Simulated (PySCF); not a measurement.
Scan of H₂Al, doublet: symmetric bend, bond length relaxed. Scanned: H-Al-H angle. Other coordinates (Al-H bond length) were minimised at B3LYP/def2-TZVP. Each profile is relative to its own lowest point.

| a / ° | A | B | C |
|---|---|---|---|
| 180 | 23.1 | 20.2 | 21.4 |
| 172 | 21.0 | 19.0 | 19.9 |
| 164 | 16.4 | 15.6 | 16.2 |
| 156 | 11.6 | 11.4 | 11.8 |
| 148 | 7.4 | 7.4 | 7.7 |
| 140 | 4.0 | 4.1 | 4.3 |
| 132 | 1.6 | 1.7 | 1.8 |
| 124 | 0.2 | 0.3 | 0.3 |
| 116 | 0.0 | 0.0 | 0.0 |
| 108 | 1.0 | 0.9 | 0.9 |
| 100 | 3.4 | 3.2 | 3.3 |
| 92 | 7.3 | 6.9 | 7.3 |
| 84 | 12.8 | 12.3 | 13.1 |
| 76 | 20.2 | 19.4 | 21.2 |
| 68 | 29.7 | 28.5 | 31.7 |
| 60 | 41.2 | 39.6 | 44.9 |

Energies in kcal/mol.

Assign the columns to these levels of theory: CCSD on UHF/cc-pVTZ, 5 core orbitals frozen in PySCF 2.14.0; unrestricted Hartree-Fock/3-21G run with PySCF; PySCF with unrestricted r2SCAN/cc-pVTZ.

A is CCSD; B is r2SCAN; C is UHF/3-21G.
